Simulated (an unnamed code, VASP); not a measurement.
# Cross-check of ZrAlGa (ZrAlGa in the AlB2 type) between VASP and the unnamed code

Wanted: the spread between two codes on one cell, functional and k mesh. The cell is generated by rule, not measured, and may not be a known phase. The cell is taken from a series of runs on this material, whose earlier steps may have relaxed, scaled, displaced or heated it; both programs get it as it stands.

Method: plane waves, with VASP 6.6.1 beside it; PBE, in the unnamed code.

The structure was built from a prototype and need not be the compound's stable phase.

**1. Set-up**

The structure is hexagonal, space group P-6m2 (No. 187). The conventional cell has a = 4.212 Å, b = 4.212 Å, c = 3.536 Å, α = 90.00°, β = 90.00°, γ = 120.00°. Nearest to Zr lie 6 Ga at 3.01 Å and 6 Al at 3.01 Å. Al has 3 Ga at 2.43 Å and 6 Zr at 3.01 Å nearest. Nearest to Ga lie 3 Al at 2.43 Å and 6 Zr at 3.01 Å. Farther neighbours are not listed.

Coordinates:

```xyz
3
Lattice="4.2117 0.0000 0.0000 -2.1058 3.6474 0.0000 0.0000 0.0000 3.5359" Properties=species:S:1:pos:R:3 pbc="T T T"
Zr    0.0000    0.0000    0.0000
Al    0.0000    2.4316    1.7679
Ga    2.1058    1.2158    1.7679
```

**2. VASP: relaxation of cell and atoms, PBE**

The relaxed volume is the usual yardstick between codes: in a stiff, nearly cubic crystal its relative difference is about their pressure difference at one cell divided by the bulk modulus.

Lines of VASP's logs that name or quote its potential files are left out.

File INCAR:

```
SYSTEM = ZrAlGa
PREC = Accurate
ENCUT = 500
EDIFF = 1E-07
NELM = 120
ISMEAR = 0
SIGMA = 0.1
LREAL = .FALSE.
ALGO = Normal
GGA = PE
NBANDS = 20
LASPH = .TRUE.
LORBIT = 11
LWAVE = .FALSE.
LCHARG = .FALSE.
ISIF = 3
IBRION = 2
NSW = 80
EDIFFG = -0.005
GGA_COMPAT = .FALSE.
NELMIN = 4
KPAR = 2
```

File POSCAR:

```
ZrAlGa
1.0
    4.2116630000      0.0000000000      0.0000000000
   -2.1058320000      3.6474070000      0.0000000000
    0.0000000000      0.0000000000      3.5358640000
Zr Al Ga
1 1 1
Direct
    0.0000000000      0.0000000000      0.0000000000
    0.3333334582      0.6666667581      0.5000000000
    0.6666667793      0.3333332419      0.5000000000
```

File KPOINTS:

```
Automatic mesh
0
Gamma
9 9 8
0 0 0
```

PAW data sets: Zr_sv, Al and Ga_d (PBE family, release 64).

Run with:

```console
$ mpirun -np 2 vasp_std
```

Numbers of over 12 decimals in the logs are rounded to 6 here.

Log:

```text
[banner, memory and clock lines left out]
running    2 mpi-ranks, on    1 nodes
 distrk:  each k-point on    1 cores,    2 groups
 distr:  one band on    1 cores,    1 groups

 POSCAR found type information on POSCAR ZrAlGa
 POSCAR found :  3 types and       3 ions
 LDA part: xc-table for (Slater+PW92), standard interpolation
 POSCAR, INCAR and KPOINTS ok, starting setup
 FFT: planning ... GRIDC
 FFT: planning ... GRID_SOFT
 FFT: planning ... GRID
 WAVECAR not read
 entering main loop
       N       E                     dE             d eps       ncg     rms          rms(c)
DAV:   1     0.235161317075E+03    0.23516E+03   -0.13725E+04  2448   0.195E+03
DAV:   2     0.426866545601E+01   -0.23089E+03   -0.22340E+03  2488   0.460E+02
DAV:   3    -0.164555128222E+02   -0.20724E+02   -0.20330E+02  2828   0.119E+02
DAV:   4    -0.176129252300E+02   -0.11574E+01   -0.11486E+01  4220   0.222E+01
DAV:   5    -0.176330751006E+02   -0.20150E-01   -0.20134E-01  2852   0.267E+00    0.117E+01
DAV:   6    -0.166159515857E+02    0.10171E+01   -0.25507E+00  2664   0.979E+00    0.387E+00
DAV:   7    -0.165746386364E+02    0.41313E-01   -0.33799E-01  3900   0.427E+00    0.141E+00
DAV:   8    -0.165665629930E+02    0.80756E-02   -0.26635E-02  2956   0.118E+00    0.332E-01
DAV:   9    -0.165659355891E+02    0.62740E-03   -0.30995E-03  3612   0.476E-01    0.128E-01
DAV:  10    -0.165659127535E+02    0.22836E-04   -0.32434E-04  2912   0.138E-01    0.515E-02
DAV:  11    -0.165659142269E+02   -0.14734E-05   -0.29151E-05  3676   0.450E-02    0.119E-02
DAV:  12    -0.165659129206E+02    0.13062E-05   -0.50603E-06  2820   0.162E-02    0.485E-03
DAV:  13    -0.165659131227E+02   -0.20208E-06   -0.73222E-07  2824   0.637E-03    0.115E-03
DAV:  14    -0.165659131094E+02    0.13275E-07   -0.26485E-08  1688   0.119E-03
   1 F= -.16565913E+02 E0= -.16564012E+02  d E =-.165659E+02
 curvature:   0.00 expect dE= 0.000E+00 dE for cont linesearch  0.000E+00
 trial: gam= 0.00000 g(F)=  0.466E-41 g(S)=  0.172E-04 ort = 0.000E+00 (trialstep = 0.100E+01)
 search vector abs. value=  0.172E-04
 bond charge predicted
       N       E                     dE             d eps       ncg     rms          rms(c)
DAV:   1    -0.165661207042E+02   -0.20758E-03   -0.40859E-03  3092   0.762E-01    0.107E-01
DAV:   2    -0.165659468338E+02    0.17387E-03   -0.48829E-04  3228   0.261E-01    0.366E-02
DAV:   3    -0.165659196212E+02    0.27213E-04   -0.78586E-05  4164   0.839E-02    0.176E-02
DAV:   4    -0.165659158473E+02    0.37739E-05   -0.88219E-06  3616   0.190E-02    0.750E-03
DAV:   5    -0.165659145990E+02    0.12482E-05   -0.25926E-06  4172   0.114E-02    0.458E-03
DAV:   6    -0.165659142495E+02    0.34951E-06   -0.18439E-07  2192   0.382E-03    0.230E-03
DAV:   7    -0.165659140074E+02    0.24206E-06   -0.82613E-08  1596   0.260E-03    0.410E-04
DAV:   8    -0.165659139952E+02    0.12293E-07   -0.10985E-08  1368   0.107E-03
   2 F= -.16565914E+02 E0= -.16564006E+02  d E =-.885741E-06
 trial-energy change:   -0.000001  1 .order   -0.000001   -0.000017    0.000015
 step:   0.5215(harm=  0.5404)  dis= 0.00000  next Energy=   -16.565918 (dE=-0.443E-05)
 bond charge predicted
       N       E                     dE             d eps       ncg     rms          rms(c)
DAV:   1    -0.165659634092E+02   -0.49402E-04   -0.93066E-04  3076   0.364E-01    0.510E-02
DAV:   2    -0.165659225115E+02    0.40898E-04   -0.11094E-04  3204   0.125E-01    0.174E-02
DAV:   3    -0.165659164394E+02    0.60721E-05   -0.17952E-05  4188   0.400E-02    0.847E-03
DAV:   4    -0.165659166219E+02   -0.18253E-06   -0.20234E-06  3636   0.912E-03    0.360E-03
DAV:   5    -0.165659170347E+02   -0.41275E-06   -0.58407E-07  3964   0.545E-03    0.222E-03
DAV:   6    -0.165659172017E+02   -0.16701E-06   -0.41339E-08  1600   0.189E-03    0.108E-03
DAV:   7    -0.165659173118E+02   -0.11015E-06   -0.24541E-08  1300   0.138E-03    0.178E-04
DAV:   8    -0.165659173130E+02   -0.11628E-08   -0.33810E-09  1268   0.611E-04
   3 F= -.16565917E+02 E0= -.16564013E+02  d E =-.420357E-05
 curvature:  -0.27 expect dE=-0.125E-06 dE for cont linesearch -0.821E-07
 trial: gam=-0.10613 g(F)=  0.186E-40 g(S)=  0.462E-06 ort = 0.229E-05 (trialstep = 0.904E+00)
 search vector abs. value=  0.170E-06
 reached required accuracy - stopping structural energy minimisation
```

OUTCAR, selected parts (step 2):

```text
ion  position               nearest neighbor table
   1  0.000  0.000  0.000-   3 3.01   3 3.01   2 3.01   2 3.01   2 3.01   2 3.01   3 3.01   3 3.01
                             2 3.01   2 3.01   3 3.01   3 3.01
   2  0.333  0.667  0.500-   3 2.43   3 2.43   3 2.43   1 3.01   1 3.01   1 3.01   1 3.01   1 3.01
                             1 3.01
   3  0.667  0.333  0.500-   2 2.43   2 2.43   2 2.43   1 3.01   1 3.01   1 3.01   1 3.01   1 3.01
                             1 3.01

  LATTYP: Found a hexagonal cell.
 ALAT       =     4.2116630000
 C/A-ratio  =     0.8395410554

 Subroutine GETGRP returns: Found 12 space group operations
 (whereof 12 operations were pure point group operations)

The static configuration has the point symmetry D_3h.

 Found     60 irreducible k-points:

   k-points           NKPTS =     60   k-points in BZ     NKDIM =     60   number of bands    NBANDS=     20

   dimension x,y,z NGX =    32 NGY =   32 NGZ =   28
   dimension x,y,z NGXF=    64 NGYF=   64 NGZF=   56

   ENCUT  =  500.0 eV  36.75 Ry    6.06 a.u.   7.68  7.68  6.45*2*pi/ulx,y,z

   NELECT =      28.0000    total number of electrons

 k-points in reciprocal lattice and weights: Automatic mesh
   0.00000000  0.00000000  0.00000000       0.002
   0.11111111 -0.00000000  0.00000000       0.009
   0.22222222 -0.00000000  0.00000000       0.009
   0.33333333 -0.00000000  0.00000000       0.009
   0.44444444 -0.00000000  0.00000000       0.009
   0.11111111  0.11111111  0.00000000       0.009
   0.22222222  0.11111111  0.00000000       0.019
   0.33333333  0.11111111  0.00000000       0.019
   0.44444444  0.11111111  0.00000000       0.009
[...]
0.33333333  0.22222222  0.50000000       0.019
   0.33333333  0.33333333  0.50000000       0.003

 average (electrostatic) potential at core
       1 -75.6653       2 -71.8870       3 -62.0188

 E-fermi :   8.4315

 k-point     1 :       0.0000    0.0000    0.0000
  band No.  band energies     occupation
    ...
      9      -6.4882      2.00000
     10      -1.8201      2.00000
     11       6.0199      2.00000
     12       6.0199      2.00000
     13       7.0128      2.00000
     14       9.2072      0.00000
     15       9.8525      0.00000
     16      10.2225      0.00000
     17      10.2225      0.00000
     18      10.8829      0.00000
    ...

 k-point     2 :       0.1111   -0.0000    0.0000
  band No.  band energies     occupation
    ...
      9      -6.4882      2.00000
     10      -1.6696      2.00000
     11       5.3692      2.00000
     12       6.0671      2.00000
     13       6.9921      2.00000
     14       9.2403      0.00000
     15       9.8829      0.00000
     16      10.1847      0.00000
     17      10.5038      0.00000
     18      10.6339      0.00000
    ...

 k-point     3 :       0.2222   -0.0000    0.0000
  band No.  band energies     occupation
    ...
      9      -6.4881      2.00000
     10      -1.2287      2.00000
     11       4.1735      2.00000
     12       6.1853      2.00000
     13       6.8247      2.00000
     14       8.6721      0.00067
     15       9.7341      0.00000
     16      10.0925      0.00000
     17      10.2163      0.00000
     18      11.5938      0.00000
    ...

  Total        0.0036181      0.0036181     -0.0015944     -0.0000000      0.0000000      0.0000000
  in kB        0.1066735      0.1066735     -0.0470098     -0.0000000      0.0000000      0.0000000
  external PRESSURE =       0.0554457 kB  Pullay stress =       0.0000000 kB

  energy-cutoff  :      500.00
  volume of cell :       54.34
      direct lattice vectors                 reciprocal lattice vectors
     4.212438187 -0.000000000 -0.000000000     0.237392207  0.137058493  0.000000000
    -2.106219593  3.648078331  0.000000000     0.000000000  0.274116921  0.000000000
     0.000000000  0.000000000  3.536170804     0.000000000  0.000000000  0.282791770

 POSITION                                       TOTAL-FORCE (eV/Angst)
 -----------------------------------------------------------------------------------
     -2.10622      3.64808      3.53617         0.000000     -0.000000     -0.000000
     -0.00000      2.43205      1.76809         0.000000     -0.000000     -0.000000
      2.10622      1.21603      1.76809        -0.000000      0.000000      0.000000
 -----------------------------------------------------------------------------------
    total drift:                               -0.000177      0.000154     -0.000000

  FREE ENERGIE OF THE ION-ELECTRON SYSTEM (eV)
  ---------------------------------------------------
  free  energy   TOTEN  =       -16.5659173130 eV

  energy  without entropy=      -16.5621080176  energy(sigma->0) =      -16.56401267

 reached required accuracy - stopping structural energy minimisation

 total charge
# of ion       s       p       d       tot
------------------------------------------
    1        2.136   5.957   1.671   9.764
    2        0.406   0.433   0.000   0.839
    3        0.888   0.980   9.962  11.830
--------------------------------------------------
tot          3.430   7.370  11.633  22.433

[... 3 further parts left out ...]
```

CONTCAR:

```
ZrAlGa
   1.00000000000000
     4.2124381865869367   -0.0000000001062654   -0.0000000000000000
    -2.1062195934775256    3.6480783312471683    0.0000000000000000
     0.0000000000000000    0.0000000000000000    3.5361708042389863
  Zr              Al              Ga
     1     1     1
Direct
     0.0000000000000000    1.0000000000000000    1.0000000000000000
     0.3333334582000020    0.6666667580999999    0.5000000000000000
     0.6666667793000016    0.3333332419000001    0.5000000000000000
```

The run keeps the 12 symmetry operations of its start, so it cannot find a distortion of lower symmetry.

[end of part 1 of 2]

[Lines on the potential files, build, host, timing and source positions are cut from VASP's logs without a mark.]

[Logs are printed without paths, hosts, clocks, repeated set-up lines and the standing remarks that a program may print on its own settings, such as how far it seeks lower states.]

[Hosts, paths, dates, database ids (printed as entryN), source tags and the programs' standing remarks are cut or masked in the printed files.]

[VASP runs that did not converge can be left out without a line of their own.]
